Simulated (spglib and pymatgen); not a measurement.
```yaml
crystal:
  lattice:
    - [-2.93992, 2.93992, 4.36469]
    - [2.93992, -2.93992, 4.36469]
    - [2.93992, 2.93992, -4.36469]
  atoms:
    - { symbol: K, position: [0.25000, 0.75000, 0.50000] }
    - { symbol: K, position: [0.75000, 0.25000, 0.50000] }
    - { symbol: Na, position: [0.50000, 0.50000, 0.00000] }
    - { symbol: Mn, position: [0.00000, 0.00000, 0.00000] }
    - { symbol: F, position: [0.77090, 0.22910, 0.00000] }
    - { symbol: F, position: [0.22910, 0.77090, 0.00000] }
    - { symbol: F, position: [0.22910, 0.22910, 0.45820] }
    - { symbol: F, position: [0.77090, 0.77090, 0.54180] }
    - { symbol: F, position: [0.75843, 0.75843, 0.00000] }
    - { symbol: F, position: [0.24157, 0.24157, 0.00000] }
```

Task: Compute the reciprocal basis b1, b2, b3 (a_i·b_j = 2π δ_ij).

Result: rows in 1/Å:
```
0.0000  1.0686  0.7198
1.0686  0.0000  0.7198
1.0686  1.0686  0.0000
```

Zone volume 1.644 Å⁻³.

Task: How many irreducible k-points remain of a Γ-centred 12×12×12 mesh, with time reversal?

Result: 163 of 1728.

The structure is the DFT-relaxed one (GGA, GGA+U or r2SCAN) of Materials Project entry mp-1079339. By spglib and pymatgen, symprec 0.01 Å.
